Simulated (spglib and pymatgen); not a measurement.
```
CELL_PARAMETERS angstrom
      5.26806     0.00000     0.00000
     -2.63403     4.56227     0.00000
      0.00000     0.00000     8.92091
ATOMIC_POSITIONS crystal
  Dy 0.33333 0.66667 0.43443
  Dy 0.66667 0.33333 0.56557
  Dy 0.66667 0.33333 0.93443
  Dy 0.33333 0.66667 0.06557
  Os 0.00000 0.00000 0.50000
  Os 0.00000 0.00000 0.00000
  Os 0.82883 0.17117 0.25000
  Os 0.17117 0.82883 0.75000
  Os 0.65766 0.82883 0.75000
  Os 0.34234 0.17117 0.25000
  Os 0.82883 0.65766 0.25000
  Os 0.17117 0.34234 0.75000
```

**Question.** Give the reciprocal lattice vectors (with 2π) and the volume of the Brillouin zone.

**Answer.** rows in 1/Å:
```
1.1927  0.6886  0.0000
0.0000  1.3772  0.0000
0.0000  0.0000  0.7043
```

Zone volume 1.157 Å⁻³.

**Question.** How many irreducible k-points remain of a Γ-centred 5×5×3 mesh, with time reversal?

**Answer.** 10 of 75.

**Question.** Give a standard band path and its points in this reciprocal basis.

**Answer.** This is not unique; one that fits is the path of Hinuma et al. (seekpath, lattice type hP2): Γ–M, M–K, K–Γ, Γ–A, A–L, L–H, H–A, L–M, H–K.

```tsv
point	k1	k2	k3
Γ	0.0000	0.0000	0.0000
M	0.5000	0.0000	0.0000
K	0.3333	0.3333	0.0000
A	0.0000	0.0000	0.5000
L	0.5000	0.0000	0.5000
H	0.3333	0.3333	0.5000
```

Coordinates from mp-1102508 of the Materials Project (computed, not measured). Worked out with spglib and pymatgen to 0.01 Å.
